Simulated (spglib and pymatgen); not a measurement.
Film: NdInPt4, F-43m (No. 216), a = b = c = 7.6607 Å, α = β = γ = 90.00°.

Substrate: AlN, P6₃mc (No. 186), a = b = 3.1286 Å, c = 5.0170 Å, α = β = 90.00°, γ = 120.00°; face (110).

Question: Find a small coincidence cell for low-index faces of NdInPt4 on AlN (110), and its misfit.

Answer: This is not unique; one that fits is lattice matching after Zur and McGill, cells up to 250 Å², about 3 % in length and 1 % in angle, strain as put on the film; geometry alone, chemistry at the interface ignored.

```json
[
 {"film face": "(001)", "film meshes": "none", "substrate meshes": "–", "area (Å²)": "–", "side 1 (Å)": "–", "side 2 (Å)": "–", "angle (°)": "–", "strain 1 (%)": "–", "strain 2 (%)": "–"},
 {"film face": "(110)", "film meshes": "2", "substrate meshes": "3", "area (Å²)": "81.6", "side 1 (Å)": "5.42", "side 2 (Å)": "15.05", "angle (°)": "90.0", "strain 1 (%)": "+0.0", "strain 2 (%)": "-1.8"},
 {"film face": "(111)", "film meshes": "none", "substrate meshes": "–", "area (Å²)": "–", "side 1 (Å)": "–", "side 2 (Å)": "–", "angle (°)": "–", "strain 1 (%)": "–", "strain 2 (%)": "–"},
 {"film face": "(211)", "film meshes": "3", "substrate meshes": "8", "area (Å²)": "217.5", "side 1 (Å)": "5.42", "side 2 (Å)": "40.14", "angle (°)": "90.0", "strain 1 (%)": "+0.0", "strain 2 (%)": "+0.8"}
]
```

AlN: Structure: Materials Project mp-661, relaxed with DFT.

The structure is the DFT-relaxed one (GGA, GGA+U or r2SCAN) of Materials Project entry mp-1071890. By spglib and pymatgen, symprec 0.01 Å.
